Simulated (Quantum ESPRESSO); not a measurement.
A self-consistent single point of ZrB₂ (P6/mmm, 3 atoms in the cell) with Quantum ESPRESSO

Computed with PBE, GBRV 1.5 ultrasoft (PBE) pseudopotentials (plane waves; Quantum ESPRESSO 7.5).

The input file:

```fortran
&CONTROL
 calculation = 'scf'
 prefix = 'scf'
 outdir = './work'
 pseudo_dir = './'
 verbosity = 'high'
 tprnfor = .true.
 tstress = .true.
/
&SYSTEM
 ibrav = 4
 celldm(1) = 5.985745527
 celldm(3) = 1.12150510875
 nat = 3
 ntyp = 2
 ecutwfc = 40
 ecutrho = 320
 occupations = 'smearing'
 smearing = 'fd'
 degauss = 0.0099958
/
&ELECTRONS
 conv_thr = 1e-10
 mixing_beta = 0.7
/
ATOMIC_SPECIES
Zr    91.2240  zr_pbe_v1.uspp.F.UPF
B     10.8100  b_pbe_v1.4.uspp.F.UPF
ATOMIC_POSITIONS {crystal}
Zr    0.000000000    0.000000000    0.000000000
B     0.333333333    0.666666667    0.500000000
B     0.666666667    0.333333333    0.500000000
K_POINTS {automatic}
16 16 12  0 0 0
```

The program printed (abridged):

```
     G-vector sticks info
     --------------------
     sticks:   dense  smooth     PW     G-vecs:    dense   smooth      PW
     Sum         793     385    121                20115     7095    1299

     bravais-lattice index     =            4
     lattice parameter (alat)  =       5.9857  a.u.
     unit-cell volume          =     208.2987 (a.u.)^3
     number of atoms/cell      =            3
     number of atomic types    =            2
     number of electrons       =        18.00
     number of Kohn-Sham states=           13
     kinetic-energy cutoff     =      40.0000  Ry
     charge density cutoff     =     320.0000  Ry
     scf convergence threshold =      1.0E-10
     mixing beta               =       0.7000
     number of iterations used =            8  plain     mixing
     Exchange-correlation=  SLA  PW   PBX  PBC
                           (   1   4   3   4   0   0   0)

     crystal axes: (cart. coord. in units of alat)
               a(1) = (   1.000000   0.000000   0.000000 )
               a(2) = (  -0.500000   0.866025   0.000000 )
               a(3) = (   0.000000   0.000000   1.121505 )

     reciprocal axes: (cart. coord. in units 2 pi/alat)
               b(1) = (  1.000000  0.577350 -0.000000 )
               b(2) = (  0.000000  1.154701  0.000000 )
               b(3) = (  0.000000 -0.000000  0.891659 )

     ./zr_pbe_v1.uspp.F.UPF
     Pseudo is Ultrasoft + core correction, Zval = 12.0
     Using radial grid of  887 points,  6 beta functions with:
     Q(r) pseudized with  6 coefficients,  rinner =    1.200   1.200   1.200
                                                       1.200   1.200

     ./b_pbe_v1.4.uspp.F.UPF
     Pseudo is Ultrasoft + core correction, Zval =  3.0
     Using radial grid of  781 points,  4 beta functions with:
     Q(r) pseudized with  8 coefficients,  rinner =    1.100   1.100   1.100

     atomic species   valence    mass     pseudopotential
     Zr               12.00    91.22400     Zr( 1.00)
     B                 3.00    10.81000     B ( 1.00)

     24 Sym. Ops., with inversion, found

     point group D_6h(6/mmm)
     there are 12 classes
   Cartesian axes

     site n.     atom                  positions (alat units)
         1        Zr     tau(   1) = (   0.0000000   0.0000000   0.0000000  )
         2        B      tau(   2) = (  -0.0000000   0.5773503   0.5607526  )
         3        B      tau(   3) = (   0.5000000   0.2886751   0.5607526  )

   Crystallographic axes

     site n.     atom                  positions (cryst. coord.)
         1        Zr     tau(   1) = (  0.0000000  0.0000000  0.0000000  )
         2        B      tau(   2) = (  0.3333333  0.6666667  0.5000000  )
         3        B      tau(   3) = (  0.6666667  0.3333333  0.5000000  )

     number of k points=   210  Fermi-Dirac smearing, width (Ry)=  0.0100
                       cart. coord. in units 2pi/alat
        k(    1) = (   0.0000000   0.0000000   0.0000000), wk =   0.0006510
        k(    2) = (   0.0000000   0.0000000   0.0743049), wk =   0.0013021
        k(    3) = (   0.0000000   0.0000000   0.1486098), wk =   0.0013021
   [... 207 lines left out ...]

     Dense  grid:    20115 G-vectors     FFT dimensions: (  36,  36,  40)

     Smooth grid:     7095 G-vectors     FFT dimensions: (  25,  25,  27)

     Initial potential from superposition of free atoms

     starting charge      17.9973, renormalised to      18.0000

     negative rho (up, down):  6.168E-02 0.000E+00

     Self-consistent Calculation

     iteration #  1     ecut=    40.00 Ry     beta= 0.70
     Davidson diagonalization with overlap

---- Real-time Memory Report at c_bands before calling an iterative solver
           109 MiB given to the printing process from OS
            56 MiB allocation reported by mallinfo(arena+hblkhd)
------------------
     ethr =  1.00E-02,  avg # of iterations =  2.0

     negative rho (up, down):  6.324E-02 0.000E+00

     total energy              =    -112.04546617 Ry
     estimated scf accuracy    <       0.26177662 Ry

     iteration #  2     ecut=    40.00 Ry     beta= 0.70
     Davidson diagonalization with overlap

---- Real-time Memory Report at c_bands before calling an iterative solver
           161 MiB given to the printing process from OS
            73 MiB allocation reported by mallinfo(arena+hblkhd)
------------------
     ethr =  1.45E-03,  avg # of iterations =  2.9

     negative rho (up, down):  6.372E-02 0.000E+00

     total energy              =    -112.10486738 Ry
     estimated scf accuracy    <       0.27011078 Ry

     iteration #  3     ecut=    40.00 Ry     beta= 0.70
     Davidson diagonalization with overlap

---- Real-time Memory Report at c_bands before calling an iterative solver
           162 MiB given to the printing process from OS
            73 MiB allocation reported by mallinfo(arena+hblkhd)
------------------
     ethr =  1.45E-03,  avg # of iterations =  2.0

     negative rho (up, down):  6.398E-02 0.000E+00

     total energy              =    -112.16427227 Ry
     estimated scf accuracy    <       0.00081034 Ry

   [... 5 blocks of this kind left out ...]

     iteration #  9     ecut=    40.00 Ry     beta= 0.70
     Davidson diagonalization with overlap

---- Real-time Memory Report at c_bands before calling an iterative solver
           163 MiB given to the printing process from OS
            75 MiB allocation reported by mallinfo(arena+hblkhd)
------------------
     ethr =  2.62E-11,  avg # of iterations =  2.0

     negative rho (up, down):  6.419E-02 0.000E+00

     total energy              =    -112.16482290 Ry
     estimated scf accuracy    <          4.3E-10 Ry

     iteration # 10     ecut=    40.00 Ry     beta= 0.70
     Davidson diagonalization with overlap

---- Real-time Memory Report at c_bands before calling an iterative solver
           163 MiB given to the printing process from OS
            75 MiB allocation reported by mallinfo(arena+hblkhd)
------------------
     ethr =  2.39E-12,  avg # of iterations =  2.7

     negative rho (up, down):  6.419E-02 0.000E+00

     End of self-consistent calculation

          k = 0.0000 0.0000 0.0000 (   865 PWs)   bands (ev):

   -32.8359 -11.0258 -10.4648 -10.4648   3.1171  13.2400  13.2474  13.2474
    13.4282  19.2155  19.2155  19.9325  19.9326

     occupation numbers
     1.0000   1.0000   1.0000   1.0000   1.0000   1.0000   1.0000   1.0000
     1.0000   0.0000   0.0000   0.0000   0.0000

          k = 0.0000 0.0000 0.0743 (   865 PWs)   bands (ev):

   -32.8347 -11.0498 -10.4632 -10.4632   3.2183  12.4445  13.3118  13.3118
    14.1897  18.6890  18.6890  19.7234  19.7234

     occupation numbers
     1.0000   1.0000   1.0000   1.0000   1.0000   1.0000   1.0000   1.0000
     1.0000   0.0000   0.0000   0.0000   0.0000

   [... 208 blocks of this kind left out ...]

     the Fermi energy is    15.8224 ev

!    total energy              =    -112.16482290 Ry
     estimated scf accuracy    <          2.2E-12 Ry
     smearing contrib. (-TS)   =      -0.00125345 Ry
     internal energy E=F+TS    =    -112.16356945 Ry

     The total energy is F=E-TS. E is the sum of the following terms:
     one-electron contribution =      -4.11435417 Ry
     hartree contribution      =      12.33945077 Ry
     xc contribution           =     -23.92836269 Ry
     ewald contribution        =     -96.46030336 Ry

     convergence has been achieved in  10 iterations

     negative rho (up, down):  6.419E-02 0.000E+00

     Forces acting on atoms (cartesian axes, Ry/au):

     atom    1 type  1   force =     0.00000000    0.00000000    0.00000000
   [... zero for the other atoms too ...]

     Total force =     0.000000     Total SCF correction =     0.000000

     negative rho (up, down):  6.419E-02 0.000E+00
          total   stress  (Ry/bohr**3)                   (kbar)     P=       -2.51
   0.00001290  -0.00000000   0.00000000            1.90       -0.00        0.00
  -0.00000000   0.00001290  -0.00000000           -0.00        1.90       -0.00
   0.00000000   0.00000000  -0.00007692            0.00        0.00      -11.31

   JOB DONE.
```

The run converged in 10 iterations.

The starting cell comes from a database of computed structures (which also holds hypothetical and non-ambient phases and stackings), without a prior relaxation at this level.
